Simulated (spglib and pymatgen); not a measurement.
Simulated powder pattern, Co Kα, λ = 1.79026 Å (kinematic, ideal powder, no thermal factors, no anomalous dispersion; the 14 strongest lines at most, above 1 %, up to 2θ = 90°):

| 2θ (°) | I/Imax (%) |
|---|---|
| 25.77 | 5.4 |
| 36.77 | 100 |
| 45.44 | 3.0 |
| 52.97 | 19 |
| 59.82 | 1.6 |
| 66.22 | 32 |
| 78.21 | 11 |
| 89.69 | 14 |

### Question
Pick the candidate that matches the pattern.
A. K2NaAlH6, Fm-3m (No. 225), a = b = c = 8.0281 Å, α = β = γ = 90.00°
B. K2NaAlP2, Ibam (No. 72), a = 6.6160 Å, b = 14.5737 Å, c = 6.2705 Å, α = β = γ = 90.00°
C. Cs2NaAlH6, Fm-3m (No. 225), a = b = c = 8.6259 Å, α = β = γ = 90.00°

### Answer
A, K2NaAlH6, Fm-3m (No. 225), a = b = c = 8.0281 Å, α = β = γ = 90.00°

Other candidates: Cs2NaAlH6, DFT-relaxed, Materials Project mp-989642; K2NaAlP2, DFT-relaxed, Materials Project mp-9068.

Coordinates from mp-24412 of the Materials Project (computed, not measured). Analysis: spglib and pymatgen, 0.01 Å.
